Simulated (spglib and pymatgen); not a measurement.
**Sm(CoP)2 in I4/mmm**

Space group I4/mmm (No. 139); a = 3.874 Å, b = 3.874 Å, c = 9.513 Å, α = 90.00°, β = 90.00°, γ = 90.00°

| atom | site | symmetry | x | y | z |
|---|---|---|---|---|---|
| Sm | 2a | 4/mmm | 0.0000 | 0.0000 | 0.0000 |
| Co | 4d | -4m2 | 0.0000 | 0.5000 | 0.2500 |
| P | 4e | 4mm | 0.0000 | 0.0000 | 0.3668 |

In the conventional cell, repeated periodically, the Sm atom at (0.0000, 0.0000, 0.0000) of the first cell is removed; no atom relaxes.

Question: What space group results, and how do the sites split?

Answer: Tetragonal, point group 4/mmm (order 16, from 16), Pearson symbol tP9. Sites in one of the equivalent settings:

Space group P4/mmm (No. 123); a = b = 3.874 Å, c = 9.513 Å, α = β = γ = 90.00°

| atom | site | symmetry | x | y | z |
|---|---|---|---|---|---|
| Co | 4i | 2mm. | 0.0000 | 0.5000 | 0.2500 |
| P | 2g | 4mm | 0.0000 | 0.0000 | 0.3668 |
| P | 2h | 4mm | 0.5000 | 0.5000 | 0.1332 |
| Sm | 1d | 4/mmm | 0.5000 | 0.5000 | 0.5000 |

The structure is the DFT-relaxed one (GGA, GGA+U or r2SCAN) of Materials Project entry mp-573563. By spglib and pymatgen, symprec 0.01 Å.
